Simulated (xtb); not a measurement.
C4H8O2, SMILES CCOC(C)=O. All values are semi-empirical tight-binding results from xtb (GFN2-xTB unless named), good for trends rather than for accurate numbers. The structure is a stationary point at GFN2-xTB. One conformer was computed; it need not be the lowest.

A frequency run showed that this geometry is not a minimum.

Computed properties:
- orbital gap: 5.18 eV
- dipole moment: 2.25 D
- static polarisability (D4 model): 58.0 bohr³
- solvation energy, GFN2-xTB/ALPB(water): -4.0 kcal/mol
- solvation energy, GFN2-xTB/ALPB(hexane): -5.3 kcal/mol

Computed IR lines (harmonic; lines under 4 % of the strongest left out, lines within 3 cm⁻¹ merged):
ν (cm⁻¹): 1006 (w), 1081 (w), 1101 (w), 1157 (w), 1198 (s), 1262 (w), 1366 (w), 1445 (w), 1784 (vs), 2979 (w), 3043 (w), 3054 (w) (against the strongest line: vs over 80 %, s over 45 %, m over 15 %, w over 4 %, vw less). 1 imaginary mode(s) remain.
